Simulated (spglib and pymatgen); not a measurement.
This cell was written in a non-standard basis with a shifted origin.

```yaml
crystal:
  lattice:
    - [0.00000, 15.38628, 3.60024]
    - [0.00000, 15.38628, 0.00000]
    - [-10.96121, -15.38628, 0.00000]
  atoms:
    - { symbol: Nb, position: [0.91454, 0.21248, 0.78012] }
    - { symbol: Nb, position: [0.91454, 0.45270, 0.28012] }
    - { symbol: Nb, position: [0.91454, 0.04300, 0.37042] }
    - { symbol: Nb, position: [0.91454, 0.80278, 0.87042] }
    - { symbol: Pd, position: [0.41454, 0.77488, 0.94258] }
    - { symbol: Pd, position: [0.41454, 0.48060, 0.20796] }
    - { symbol: Pd, position: [0.41454, 0.04026, 0.70796] }
    - { symbol: Pd, position: [0.41454, 0.62774, 0.07527] }
    - { symbol: Pd, position: [0.41454, 0.21522, 0.44258] }
    - { symbol: Pd, position: [0.41454, 0.62774, 0.57527] }
    - { symbol: Se, position: [0.41454, 0.82031, 0.11100] }
    - { symbol: Se, position: [0.91454, 0.60189, 0.83430] }
    - { symbol: Se, position: [0.91454, 0.68982, 0.51528] }
    - { symbol: Se, position: [0.41454, 0.43517, 0.03954] }
    - { symbol: Se, position: [0.91454, 0.80980, 0.13526] }
    - { symbol: Se, position: [0.41454, 0.40722, 0.85074] }
    - { symbol: Se, position: [0.41454, 0.39920, 0.35074] }
    - { symbol: Se, position: [0.91454, 0.08383, 0.81624] }
    - { symbol: Se, position: [0.41454, 0.74885, 0.53954] }
    - { symbol: Se, position: [0.41454, 0.84826, 0.29980] }
    - { symbol: Se, position: [0.91454, 0.44568, 0.01528] }
    - { symbol: Se, position: [0.41454, 0.50663, 0.61100] }
    - { symbol: Se, position: [0.91454, 0.17165, 0.33430] }
    - { symbol: Se, position: [0.91454, 0.65359, 0.31624] }
    - { symbol: Se, position: [0.41454, 0.85628, 0.79980] }
    - { symbol: Se, position: [0.91454, 0.56566, 0.63526] }
```

Determine the space group and list the independent atoms.

Orthorhombic, point group mmm, Pearson symbol oP26; the primitive cell holds 26 atoms. Sites, in one of the equivalent choices of origin:

Space group Pbam (No. 55); a = 10.961 Å, b = 15.386 Å, c = 3.600 Å, α = β = γ = 90.00°

```
atom  site  symmetry       x       y       z
----  ----  --------  ------  ------  ------
Nb      4h       ..m  0.2048  0.1201  0.5000
Pd      2a     ..2/m  0.0000  0.0000  0.0000
Pd      4g       ..m  0.3673  0.2202  0.0000
Se      4g       ..m  0.2755  0.4960  0.0000
Se      4g       ..m  0.0357  0.1568  0.0000
Se      4h       ..m  0.2410  0.2849  0.5000
Se      4h       ..m  0.4400  0.1221  0.5000
```

The structure is the DFT-relaxed one (GGA, GGA+U or r2SCAN) of Materials Project entry mp-504898. (spglib and pymatgen; tolerance 0.01 Å.)
